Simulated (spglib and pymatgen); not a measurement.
Space group P6₃/mmc (No. 194); a = b = 8.218 Å, c = 7.965 Å, α = β = 90.00°, γ = 120.00°

```tsv
atom	site	symmetry	x	y	z
Yb	2b	-6m2	0.0000	0.0000	0.2500
Yb	2d	-6m2	0.6667	0.3333	0.2500
Ni	4f	3m.	0.3333	0.6667	0.1017
Ni	6g	.2/m.	0.5000	0.5000	0.5000
Ni	12j	m..	0.0419	0.3686	0.2500
Ni	12k	.m.	0.3315	0.1658	0.0204
```

Q: List the strongest reflections for Cu Kα radiation (λ = 1.54184 Å).

A: Simulated powder pattern, Cu Kα, λ = 1.54184 Å (kinematic, ideal powder, no thermal factors, no anomalous dispersion; the 30 strongest lines at most, above 1 %, up to 2θ = 90°):

```json
[
 {"2θ (°)": "21.63", "d (Å)": "4.109", "I/Imax (%)": "3.9", "hkl": "(1 1 -2 0)"},
 {"2θ (°)": "25.63", "d (Å)": "3.475", "I/Imax (%)": "4.3", "hkl": "(1 0 -1 2)"},
 {"2θ (°)": "27.45", "d (Å)": "3.249", "I/Imax (%)": "8.7", "hkl": "(2 0 -2 1)"},
 {"2θ (°)": "31.28", "d (Å)": "2.860", "I/Imax (%)": "39", "hkl": "(1 1 -2 2)"},
 {"2θ (°)": "33.78", "d (Å)": "2.654", "I/Imax (%)": "5.1", "hkl": "(2 0 -2 2)"},
 {"2θ (°)": "35.21", "d (Å)": "2.549", "I/Imax (%)": "11", "hkl": "(2 1 -3 1)"},
 {"2θ (°)": "36.11", "d (Å)": "2.488", "I/Imax (%)": "6.9", "hkl": "(1 0 -1 3)"},
 {"2θ (°)": "37.92", "d (Å)": "2.372", "I/Imax (%)": "43", "hkl": "(3 0 -3 0)"},
 {"2θ (°)": "40.47", "d (Å)": "2.229", "I/Imax (%)": "7.6", "hkl": "(2 1 -3 2)"},
 {"2θ (°)": "42.48", "d (Å)": "2.128", "I/Imax (%)": "37", "hkl": "(2 0 -2 3)"},
 {"2θ (°)": "44.08", "d (Å)": "2.055", "I/Imax (%)": "61", "hkl": "(2 2 -4 0)"},
 {"2θ (°)": "44.45", "d (Å)": "2.038", "I/Imax (%)": "100", "hkl": "(3 0 -3 2)"},
 {"2θ (°)": "45.56", "d (Å)": "1.991", "I/Imax (%)": "31", "hkl": "(0004)"},
 {"2θ (°)": "48.15", "d (Å)": "1.890", "I/Imax (%)": "15", "hkl": "(2 1 -3 3)"},
 {"2θ (°)": "49.95", "d (Å)": "1.826", "I/Imax (%)": "17", "hkl": "(2 2 -4 2)"},
 {"2θ (°)": "57.63", "d (Å)": "1.600", "I/Imax (%)": "7.4", "hkl": "(3 2 -5 1)"},
 {"2θ (°)": "60.72", "d (Å)": "1.525", "I/Imax (%)": "8.8", "hkl": "(3 0 -3 4)"},
 {"2θ (°)": "64.39", "d (Å)": "1.447", "I/Imax (%)": "15", "hkl": "(4 1 -5 2)"},
 {"2θ (°)": "65.25", "d (Å)": "1.430", "I/Imax (%)": "17", "hkl": "(2 2 -4 4)"},
 {"2θ (°)": "67.32", "d (Å)": "1.391", "I/Imax (%)": "10", "hkl": "(3 2 -5 3)"},
 {"2θ (°)": "68.45", "d (Å)": "1.371", "I/Imax (%)": "5.6", "hkl": "(2 1 -3 5)"},
 {"2θ (°)": "68.50", "d (Å)": "1.370", "I/Imax (%)": "4.8", "hkl": "(3 3 -6 0)"},
 {"2θ (°)": "73.05", "d (Å)": "1.295", "I/Imax (%)": "16", "hkl": "(3 3 -6 2)"},
 {"2θ (°)": "75.22", "d (Å)": "1.263", "I/Imax (%)": "5.6", "hkl": "(1 1 -2 6)"},
 {"2θ (°)": "79.96", "d (Å)": "1.200", "I/Imax (%)": "7.7", "hkl": "(4 2 -6 3)"},
 {"2θ (°)": "81.07", "d (Å)": "1.186", "I/Imax (%)": "17", "hkl": "(6 0 -6 0)"},
 {"2θ (°)": "83.44", "d (Å)": "1.158", "I/Imax (%)": "19", "hkl": "(3 0 -3 6)"},
 {"2θ (°)": "84.03", "d (Å)": "1.152", "I/Imax (%)": "4.9", "hkl": "(5 1 -6 3)"},
 {"2θ (°)": "85.08", "d (Å)": "1.140", "I/Imax (%)": "5.3", "hkl": "(3 2 -5 5)"},
 {"2θ (°)": "89.43", "d (Å)": "1.096", "I/Imax (%)": "6.4", "hkl": "(5 2 -7 2)"}
]
```

The structure is the DFT-relaxed one (GGA, GGA+U or r2SCAN) of Materials Project entry mp-1199108. Worked out with spglib and pymatgen to 0.01 Å.
